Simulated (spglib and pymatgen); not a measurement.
Space group Pnnm (No. 58); a = 7.4448 Å, b = 9.4913 Å, c = 6.0352 Å, α = 90.00°, β = 90.00°, γ = 90.00°

```csv
atom,site,symmetry,x,y,z
Ge,2d,..2/m,0.5000,0.0000,0.0000
S,4g,..m,0.0694,0.2571,0.0000
F,8h,1,0.1342,0.4152,0.2886
F,8h,1,0.0285,0.1520,0.1895
F,4g,..m,0.3495,0.1494,0.0000
F,4g,..m,0.1191,0.6746,0.0000
```

Primitive lattice vectors (Å):
```
7.4448  0.0000  0.0000
0.0000  9.4913  0.0000
0.0000  0.0000  6.0352
```

### Question
Compute the reciprocal basis b1, b2, b3 (a_i·b_j = 2π δ_ij).

### Answer
rows in 1/Å:
```
0.8440  0.0000  0.0000
0.0000  0.6620  0.0000
0.0000  0.0000  1.0411
```

Zone volume 0.5817 Å⁻³.

### Question
Reduce the Γ-centred 3×3×4 Monkhorst–Pack mesh by symmetry and time reversal: how many points are left?

### Answer
12 of 36.

The structure is the DFT-relaxed one (GGA, GGA+U or r2SCAN) of Materials Project entry mp-28291. Analysis: spglib and pymatgen, 0.01 Å.
